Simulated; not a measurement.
# RbTe3Br (built on the sites of a database entry of RbIO3): from the cell to its phonons

The cell of RbTe3Br (built on the sites of a database entry of RbIO3) is at rest. What are its phonons? After the zone centre comes a 2×2×2 q mesh on a 6×6×6 k mesh.

Method: DFT PBEsol, scalar-relativistic, plane waves, PAW.

The structure was built from a prototype and need not be the compound's stable phase.

### 1. The structure

It takes space group Pm-3m (No. 221, cubic). The conventional cell has a = 5.661 Å, b = 5.661 Å, c = 5.661 Å, α = 90.00°, β = 90.00°, γ = 90.00°. Nearest to Rb lie 12 Te at 4.00 Å. Br has 6 Te at 2.83 Å nearest. Nearest to Te lie 2 Br at 2.83 Å and 4 Rb at 4.00 Å. Farther neighbours and most contacts between anions are not listed.

### 2. Modes at Γ

The cell comes from relaxations at this level that are not shown. The zone centre comes first: it holds the modes that light can see, as far as symmetry allows. No field response is asked, since the mesh shows no gap.

Input file input.yaml:

```yaml
crystal:
  lattice:
    - [5.6606318166, 0.0, 0.0]
    - [0.0, 5.6606318166, 0.0]
    - [0.0, 0.0, 5.6606318166]
  atoms:
    - { symbol: Rb, position: [0.0, 0.0, 0.0] }
    - { symbol: Br, position: [0.5, 0.5, 0.5] }
    - { symbol: Te, position: [0.5, 0.5, 0.0] }
    - { symbol: Te, position: [0.0, 0.5, 0.5] }
    - { symbol: Te, position: [0.5, 0.0, 0.5] }
kpoints:
  mp_grid: { grid: [6, 6, 6] }
hamiltonian:
  xc: pbesol
scf:
  occupations: { method: methfessel_paxton, width: 0.2 }
output:
  eigenvalues: true
phonons:
  method: dfpt
```

On the command line:

```console
$ dft run input.yaml --threads 8 --pin off --max-ram 14336MiB --backend cpu --events-out ev --progress --plain --runs-dir out
```

Numbers of over 12 decimals in the logs are rounded to 6 here.

Log:

```text
zone centre: on kpoints.mp_grid the ground state, and the responses unless they are solved on pairs of k-points, stand on 64 of the mesh's 216 k-points, reduced under 8 symmetry operations, with k and −k counted as one. Each operation leaves every solved displacement unchanged or reverses it
Engine: dft, aarch64-unknown-linux-gnu
Pseudopotentials: kind: paw
Pseudopotential: Rb, paw, valence charge 9, recommended cutoff 420 eV (normal), Rb.paw
Pseudopotential: Br, paw, valence charge 7, recommended cutoff 420 eV (normal), Br.paw
Pseudopotential: Te, paw, valence charge 16, recommended cutoff 420 eV (normal), Te.paw
Functional definition: PBEsol
  exchange = pbesol_x
  correlation = pbesol_c
Crystal: 5 atoms, lattice volume = 181.382 Å³
Basis set: ecut = 420 eV, 3575 PW (Γ), exchange–correlation on 80×80×80 points (8 copies of the dense FFT grid, shifted against one another)
Bands: 39, of which v1, the nominal top of the filled ones, is band 32 counted from 1 (31 counted from 0)
Symmetry: 48 space group operations
k-points: 64 of 216 (irreducible under 8 space group operations)
Non-local potential: Rb, projectors of the file, l = 0: 3, l = 1: 2, l = 2: 2
Non-local potential: Br, projectors of the file, l = 0: 2, l = 1: 2, l = 2: 2
Non-local potential: Te, projectors of the file, l = 0: 2, l = 1: 2, l = 2: 2, l = 3: 2
PAW form: soft (Blöchl's): semilocal exchange-correlation on the pseudo side does not see the compensation charge
PAW frozen core: Rb, regenerated for the run's functional, and the local potential with it (the file was generated under x = pbe(κ = 0.804, μ = 0.219515), c = pbe(β = 0.066725))
PAW frozen core: Br, regenerated for the run's functional, and the local potential with it (the file was generated under x = pbe(κ = 0.804, μ = 0.219515), c = pbe(β = 0.066725))
PAW frozen core: Te, regenerated for the run's functional, and the local potential with it (the file was generated under x = pbe(κ = 0.804, μ = 0.219515), c = pbe(β = 0.066725))
PAW one-centre angular grid: Rb, 110 points (default); XC on 64 Gauss nodes
PAW one-centre angular grid: Br, 110 points (default); XC on 64 Gauss nodes
PAW one-centre angular grid: Te, 590 points (default); XC on 64 Gauss nodes
Initial density: superposition of atomic densities (neutral atoms: chi_scale 0, normalization atom), corrected by the library's trained network
Initial wavefunctions: pseudopotential atomic-orbital guess
Functional: x = pbesol(κ = 0.804, μ = 0.123457), c = pbesol(β = 0.046)
SCF iter   1: F=—  HF=-26657.359759 eV  |F-HF|=—  |Δ(HF+E_count)|=         —  Δρ=4.12e-3  dr2=6.68e-2  ethr=1.77e-3  ⟨swp⟩=8.4  Hψ=11457  notcnv=0
preconditioner: auto → LDOS  [metal: Δε(μ)=0.054 eV  Ē_g=9.168 eV  σ=0.200 eV  W_gap=0.22  n_scr=32 (ndim 8)  ℏωp=15.1 eV  f_vac=0.030  D(μ)=6.57/eV (n_scr^D=56)  β→1.0]
SCF iter   2: F=—  HF=-26657.345439 eV  |F-HF|=—  |Δ(HF+E_count)|=   1.43e-2  S|Δr|=    0.00e0  Δρ=2.10e-3  dr2=1.33e-2  ethr=1.04e-4  ⟨swp⟩=2.0  Hψ=3661  notcnv=0
SCF iter   3: F=—  HF=-26657.344060 eV  |F-HF|=—  |Δ(HF+E_count)|=   1.38e-3  S|Δr|=    0.00e0  Δρ=1.20e-3  dr2=6.08e-3  ethr=2.08e-5  ⟨swp⟩=2.0  Hψ=2943  notcnv=0
SCF iter   4: F=—  HF=-26657.342583 eV  |F-HF|=—  |Δ(HF+E_count)|=   1.48e-3  S|Δr|=    0.00e0  Δρ=4.96e-4  dr2=8.49e-4  ethr=9.50e-6  ⟨swp⟩=2.1  Hψ=3516  notcnv=0
SCF iter   5: F=—  HF=-26657.342366 eV  |F-HF|=—  |Δ(HF+E_count)|=   2.17e-4  S|Δr|=    0.00e0  Δρ=1.15e-4  dr2=3.34e-5  ethr=1.33e-6  ⟨swp⟩=2.1  Hψ=3484  notcnv=0
SCF iter   6: F=—  HF=-26657.342356 eV  |F-HF|=—  |Δ(HF+E_count)|=   9.99e-6  S|Δr|=    0.00e0  Δρ=3.08e-5  dr2=2.57e-6  ethr=5.22e-8  ⟨swp⟩=2.1  Hψ=4468  notcnv=0
SCF iter   7: F=—  HF=-26657.342356 eV  |F-HF|=—  |Δ(HF+E_count)|=   4.50e-7  S|Δr|=    0.00e0  Δρ=1.03e-5  dr2=1.84e-7  ethr=4.02e-9  ⟨swp⟩=2.0  Hψ=4310  notcnv=0
SCF iter   8: F=—  HF=-26657.342356 eV  |F-HF|=—  |Δ(HF+E_count)|=   1.40e-8  S|Δr|=    0.00e0  Δρ=2.81e-6  dr2=1.33e-8  ethr=2.87e-10  ⟨swp⟩=2.0  Hψ=4517  notcnv=0
SCF iter   9: F=—  HF=-26657.342356 eV  |F-HF|=—  |Δ(HF+E_count)|=   1.53e-9  S|Δr|=    0.00e0  Δρ=4.89e-7  dr2=2.23e-10  ethr=2.07e-11  ⟨swp⟩=2.0  Hψ=4529  notcnv=0
SCF iter  10: F=-26657.342356 eV  HF=-26657.342356 eV  |F-HF|=1.82e-11  |Δ(HF+E_count)|=  3.06e-10  S|Δr|=    0.00e0  Δρ=8.22e-8  dr2=6.88e-12  ethr=1.00e-12  ⟨swp⟩=12.1  Hψ=16311  notcnv=0
SCF 1 converged in 10 iterations: F = -26657.342356 eV  dr2 = 6.88e-12
  greatest PAW one-centre occupation: 0.999 electrons in one spin orbital (limit 2), on the Te atom at site 4 (counted from 0), in its partial waves of l = 2
DFPT response loops at Γ: preconditioner auto → Kerker (q_TF=auto, 2.293 Å⁻¹) (partly filled bands, converged f_vac=0.018); β = 1.00, the filter's whole step (`scf.mixing.beta` (0.50) is not read by the response loops under this deck's `scf.mixing.preconditioner`; to damp them name `kerker` or `kerker_dos`, under which they read `scf.mixing.beta`, and type it under 1.00, their step now; both keys bind the ground state too); Broyden in place of MSR1
SCF converged after 10 iterations
Stability not checked: this state was not tested for a lower state beside it, because cold or Methfessel-Paxton smearing, or corrected tetrahedra, fill the levels in a way that the test cannot read (fill_not_monotonic; see scf.lower_state_search)
Free energy (F): -26657.342356 eV
Harris-Foulkes:  -26657.342356 eV  (|F-HF|=1.82e-11)
Internal energy: -26657.350432 eV  (E = F + TS)
E sigma→0 (E₀):  -26657.344375 eV
Entropy (-TS):   0.008077 eV (1.615 meV/atom)
Fermi energy:    5.836789 eV
--- Per-component energies (eV) ---
  E_band       = -969.832326
  E_kinetic    = 866.105922
  E_local      = -5247.159876  (includes V_loc(G=0)·N_el)
  E_nonlocal   = -678.289332
  E_hartree    = 2914.553397
  E_xc         = -758.211907
  E_vxc        = -549.255827  (∫ρ·V_xc dr)
  E_paw        = -18526.281217  (= ΣΔE_a)
  E_vpaw       = -1190.339372  (= ΣTr[D̂ρ^β])
  E_aug_tail   = -0.000562  (compensation charges beyond the density's cutoff)
  E_ewald      = -5229.407244
  E_core_change = 1.340387  (= ΣΔE_core)
  E_smearing   = 0.008077  (= −TS)
  E_closure    = -0.000000  (closes the sum)
  Σ components = -26657.342356   (vs F -26657.342356, Δ=0.00e0)
--- Band table (eV; the first three rows and the last of 64) ---
  k-point 0: bands = [... 28 lower, 5.1672, 5.3765, 5.3765, 5.3765, 8.7941, 8.7941, 8.7941, 9.2343, ... 3 higher]
  k-point 1: bands = [... 28 lower, 5.0642, 5.2410, 5.2756, 5.2756, 7.7805, 8.7746, 8.7746, 9.6534, ... 3 higher]
  k-point 2: bands = [... 28 lower, 4.7918, 5.0044, 5.1909, 5.1909, 5.9004, 8.7642, 8.7642, 10.1429, ... 3 higher]
  k-point 63: bands = [... 28 lower, 3.3417, 4.3939, 4.9115, 4.9115, 6.6251, 6.6251, 6.6251, 9.2577, ... 3 higher]
--- Phonons (Γ-DFPT): 4 representative perturbations + reference, on 64 of 216 k-points (Σ response iterations 12) ---
  k mesh reduced under 8 symmetry operations, with k and −k counted as one. Each operation leaves every solved displacement unchanged or reverses it
  ASR residual: 1.174e-4 → 0.000e0 eV/Å²; symmetrization residual: 2.165e-5 eV/Å²
  ASR residual per site (eV/Å²): 1.17e-4 8.04e-6 6.18e-5 6.18e-5 6.18e-5
  Γ frequencies (cm⁻¹): -81.50 -81.50 -81.50 -28.06 -28.06 -28.06 0.00 0.00 0.00 55.03 55.03 55.03 140.97 140.97 140.97
  non-analytic LO–TO correction: not included (Born effective charges unavailable; polar crystals: no LO–TO splitting at Γ)
```

Run time: 31 s. Hardware: 8 threads of Arm Neoverse V2, shared host; peak memory 1.9 GiB.

Numbers from this step:

* volume per atom: 36.28 Å³
* gap on the k-mesh: 0 eV
* sum-rule residual before enforcement: 1.17e-4 eV/Å²
* point group: m-3m
* highest optical mode at the zone centre (no LO-TO term): 141.0 cm⁻¹
* lowest optical zone-centre mode: -81.5 cm⁻¹

Patterns of degenerate modes are one choice out of their space. Modes at Γ, with each element's share of the kinetic energy (negative means imaginary):

| mode | frequency (cm⁻¹) | symmetry | Rb % | Br % | Te % |
| --- | --- | --- | --- | --- | --- |
| 1 | -81.5 | T1u | 0 | 49 | 51 |
| 2 | -81.5 | T1u | 0 | 49 | 51 |
| 3 | -81.5 | T1u | 0 | 49 | 51 |
| 4 | -28.1 | T2u | 0 | 0 | 100 |
| 5 | -28.1 | T2u | 0 | 0 | 100 |
| 6 | -28.1 | T2u | 0 | 0 | 100 |
| 7 | 0.0 | acoustic | 16 | 15 | 70 |
| 8 | 0.0 | acoustic | 16 | 15 | 70 |
| 9 | 0.0 | acoustic | 16 | 15 | 70 |
| 10 | 55.0 | T1u | 84 | 1 | 14 |
| 11 | 55.0 | T1u | 84 | 1 | 14 |
| 12 | 55.0 | T1u | 84 | 1 | 14 |
| 13 | 141.0 | T1u | 0 | 35 | 65 |
| 14 | 141.0 | T1u | 0 | 35 | 65 |
| 15 | 141.0 | T1u | 0 | 35 | 65 |

Displacements in mode 1 (-81.5 cm⁻¹), the largest set to 1:
```
Rb1  0.00  0.00 -0.04
Br2  0.01  0.02  1.00
Te3  0.00 -0.01  0.39
Te4  0.00 -0.01 -0.49
Te5  0.00  0.01 -0.49
```

Displacements in mode 4 (-28.1 cm⁻¹), the largest set to 1:
```
Rb1  0.00  0.00  0.00
Br2  0.00  0.00  0.00
Te3 -0.58  1.00  0.00
Te4  0.00 -1.00 -0.89
Te5  0.58  0.00  0.89
```

Before it was imposed, the acoustic sum rule was missed by 1.2e-4 eV/Å². Small misses are needed for a sound result but don't prove that mesh and cutoff are converged. The lowest optical mode is imaginary, 81.5i cm⁻¹, so the energy falls along it.

(Part 1 of 2 ends here.)

[Logs are printed without paths, hosts, clocks, repeated set-up lines and the standing remarks that a program may print on its own settings, such as how far it seeks lower states.]

[Hosts, paths, dates, database ids (printed as entryN), source tags and the programs' standing remarks are cut or masked in the printed files.]
